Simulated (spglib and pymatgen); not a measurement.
```cif
data_Ba6P12
_chemical_formula_sum 'Ba6 P12'
_space_group_name_H-M_alt 'P21/c'
_space_group_IT_number 14
_space_group_name_Hall '-P 2ybc'
_cell_length_a 6.44328
_cell_length_b 12.30666
_cell_length_c 7.76440
_cell_angle_alpha 90.000
_cell_angle_beta 126.643
_cell_angle_gamma 90.000
loop_
_atom_site_label
_atom_site_type_symbol
_atom_site_symmetry_multiplicity
_atom_site_Wyckoff_symbol
_atom_site_fract_x
_atom_site_fract_y
_atom_site_fract_z
_atom_site_occupancy
Ba1 Ba 4 e 0.77237 0.33974 0.16711 1
Ba2 Ba 2 b 0.50000 0.50000 0.50000 1
P1 P 4 e 0.06829 0.10972 0.19976 1
P2 P 4 e 0.18327 0.37042 0.03395 1
P3 P 4 e 0.32002 0.20340 0.15160 1
```

**Question.** Decompose the zone-centre vibrations into irreducible representations and say which are IR or Raman active.

**Answer.** Point group 2/m, 18 atoms in the primitive cell, 54 modes. Γ = 12Ag + 12Bg + 15Au + 15Bu. Acoustic: Au + 2Bu. IR active: 14Au + 13Bu. Raman active: 12Ag + 12Bg. Silent: none. (Labels as in phonopy's character tables, standard setting.)

The structure is the DFT-relaxed one (GGA, GGA+U or r2SCAN) of Materials Project entry mp-1105095. (spglib and pymatgen; tolerance 0.01 Å.)
